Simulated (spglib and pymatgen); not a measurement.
Space group P-62m (No. 189); a = b = 6.933 Å, c = 4.163 Å, α = β = 90.00°, γ = 120.00°

```tsv
atom	site	symmetry	x	y	z
Y	3f	m2m	0.0000	0.5965	0.0000
Al	3g	m2m	0.7736	0.7736	0.5000
Ni	1a	-62m	0.0000	0.0000	0.0000
Ge	2d	-6..	0.3333	0.6667	0.5000
```

Problem. List the strongest reflections for neutron radiation (λ = 1.5401 Å).

Solution. Simulated powder pattern, neutron, λ = 1.5401 Å (kinematic, ideal powder, no thermal factors, coherent scattering alone; the 30 strongest lines at most, above 1 %, up to 2θ = 90°):

```json
[
 {"2θ (°)": "25.67", "d (Å)": "3.466", "I/Imax (%)": "25", "hkl": "(1 1 -2 0)"},
 {"2θ (°)": "26.02", "d (Å)": "3.421", "I/Imax (%)": "13", "hkl": "(1 0 -1 1)"},
 {"2θ (°)": "29.73", "d (Å)": "3.002", "I/Imax (%)": "9.1", "hkl": "(2 0 -2 0)"},
 {"2θ (°)": "33.61", "d (Å)": "2.664", "I/Imax (%)": "66", "hkl": "(1 1 -2 1)"},
 {"2θ (°)": "36.87", "d (Å)": "2.435", "I/Imax (%)": "100", "hkl": "(2 0 -2 1)"},
 {"2θ (°)": "39.67", "d (Å)": "2.269", "I/Imax (%)": "24", "hkl": "(2 1 -3 0)"},
 {"2θ (°)": "43.43", "d (Å)": "2.081", "I/Imax (%)": "37", "hkl": "(0002)"},
 {"2θ (°)": "45.26", "d (Å)": "2.001", "I/Imax (%)": "43", "hkl": "(3 0 -3 0)"},
 {"2θ (°)": "45.47", "d (Å)": "1.992", "I/Imax (%)": "51", "hkl": "(2 1 -3 1)"},
 {"2θ (°)": "51.13", "d (Å)": "1.784", "I/Imax (%)": "15", "hkl": "(1 1 -2 2)"},
 {"2θ (°)": "52.76", "d (Å)": "1.733", "I/Imax (%)": "15", "hkl": "(2 2 -4 0)"},
 {"2θ (°)": "53.51", "d (Å)": "1.710", "I/Imax (%)": "6.4", "hkl": "(2 0 -2 2)"},
 {"2θ (°)": "55.09", "d (Å)": "1.665", "I/Imax (%)": "11", "hkl": "(3 1 -4 0)"},
 {"2θ (°)": "59.75", "d (Å)": "1.546", "I/Imax (%)": "30", "hkl": "(3 1 -4 1)"},
 {"2θ (°)": "60.27", "d (Å)": "1.534", "I/Imax (%)": "24", "hkl": "(2 1 -3 2)"},
 {"2θ (°)": "64.52", "d (Å)": "1.443", "I/Imax (%)": "49", "hkl": "(3 0 -3 2)"},
 {"2θ (°)": "70.64", "d (Å)": "1.332", "I/Imax (%)": "20", "hkl": "(2 2 -4 2)"},
 {"2θ (°)": "72.00", "d (Å)": "1.310", "I/Imax (%)": "22", "hkl": "(4 1 -5 0)"},
 {"2θ (°)": "72.16", "d (Å)": "1.308", "I/Imax (%)": "63", "hkl": "(3 2 -5 1)"},
 {"2θ (°)": "72.63", "d (Å)": "1.300", "I/Imax (%)": "14", "hkl": "(3 1 -4 2)"},
 {"2θ (°)": "73.42", "d (Å)": "1.288", "I/Imax (%)": "18", "hkl": "(1 1 -2 3)"},
 {"2θ (°)": "75.38", "d (Å)": "1.260", "I/Imax (%)": "32", "hkl": "(2 0 -2 3)"},
 {"2θ (°)": "76.08", "d (Å)": "1.250", "I/Imax (%)": "14", "hkl": "(4 1 -5 1)"},
 {"2θ (°)": "79.78", "d (Å)": "1.201", "I/Imax (%)": "14", "hkl": "(5 0 -5 0)"},
 {"2θ (°)": "81.15", "d (Å)": "1.184", "I/Imax (%)": "22", "hkl": "(2 1 -3 3)"},
 {"2θ (°)": "83.59", "d (Å)": "1.155", "I/Imax (%)": "8.9", "hkl": "(3 3 -6 0)"},
 {"2θ (°)": "83.74", "d (Å)": "1.154", "I/Imax (%)": "27", "hkl": "(5 0 -5 1)"},
 {"2θ (°)": "84.20", "d (Å)": "1.149", "I/Imax (%)": "7.5", "hkl": "(3 2 -5 2)"},
 {"2θ (°)": "87.98", "d (Å)": "1.109", "I/Imax (%)": "35", "hkl": "(4 1 -5 2)"},
 {"2θ (°)": "89.41", "d (Å)": "1.095", "I/Imax (%)": "23", "hkl": "(4 2 -6 1)"}
]
```

The structure is the DFT-relaxed one (GGA, GGA+U or r2SCAN) of Materials Project entry mp-10209. (spglib and pymatgen; tolerance 0.01 Å.)
